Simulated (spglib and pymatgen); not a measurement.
**Ca(GaO2)2 in Pnma**

Space group Pnma (No. 62); a = 9.2394 Å, b = 3.0308 Å, c = 10.6977 Å, α = 90.00°, β = 90.00°, γ = 90.00°

```
atom  site  symmetry       x       y       z
----  ----  --------  ------  ------  ------
Ca      4c       .m.  0.2428  0.2500  0.6542
Ga      4c       .m.  0.0647  0.2500  0.8885
Ga      4c       .m.  0.0819  0.2500  0.3956
O       4c       .m.  0.0823  0.2500  0.0721
O       4c       .m.  0.0275  0.7500  0.2836
O       4c       .m.  0.3822  0.2500  0.0228
O       4c       .m.  0.2959  0.2500  0.3381
```

Question: What layers does a cut along (010) meet, and what is the surface unit cell?

Answer: Surface mesh 9.239 Å × 10.698 Å, angle 90.0°, area 98.84 Å². The stacking repeats (up to a lateral shift) every 3.031 Å. Layers (atoms within 0.1 Å grouped), per mesh:

```tsv
layer	height (Å)	atoms	formal charge	gap to next (Å)
1	0.00	Ca2 Ga4 O8	0	1.52
2	1.52	Ca2 Ga4 O8	0	1.52
```

With formal charges Ca +2, Ga +3, O -2: every layer is neutral, Tasker type I (non-polar).

Coordinates from mp-4959 of the Materials Project (computed, not measured). Worked out with spglib and pymatgen to 0.01 Å.
